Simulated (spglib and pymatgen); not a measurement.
Space group P-3m1 (No. 164); a = b = 5.834 Å, c = 7.487 Å, α = β = 90.00°, γ = 120.00°

| atom | site | symmetry | x | y | z |
|---|---|---|---|---|---|
| K | 2d | 3m. | 0.6667 | 0.3333 | 0.3235 |
| K | 1a | -3m. | 0.0000 | 0.0000 | 0.0000 |
| Sc | 1b | -3m. | 0.0000 | 0.0000 | 0.5000 |
| V | 2d | 3m. | 0.3333 | 0.6667 | 0.2462 |
| O | 2d | 3m. | 0.3333 | 0.6667 | 0.0217 |
| O | 6i | .m. | 0.1696 | 0.3391 | 0.3302 |

In the conventional cell, repeated periodically, the K atom at (0.6667, 0.3333, 0.3235) of the first cell is removed; no atom relaxes.

**Question.** What space group results, and how do the sites split?

**Answer.** Trigonal, point group 3m (order 6, from 12), Pearson symbol hP13. (No energy is implied.) Sites in one of the equivalent settings:

Space group P3m1 (No. 156); a = 5.8339 Å, b = 5.8339 Å, c = 7.4869 Å, α = 90.00°, β = 90.00°, γ = 120.00°

```tsv
atom	site	symmetry	x	y	z
K	1b	3m.	0.3333	0.6667	0.6765
K	1a	3m.	0.0000	0.0000	0.0000
Sc	1a	3m.	0.0000	0.0000	0.5000
V	1b	3m.	0.3333	0.6667	0.2462
V	1c	3m.	0.6667	0.3333	0.7538
O	1b	3m.	0.3333	0.6667	0.0217
O	1c	3m.	0.6667	0.3333	0.9783
O	3d	.m.	0.1696	0.3391	0.3302
O	3d	.m.	0.3391	0.1696	0.6698
```

Structure: Materials Project mp-1104363, relaxed with DFT. (spglib and pymatgen; tolerance 0.01 Å.)
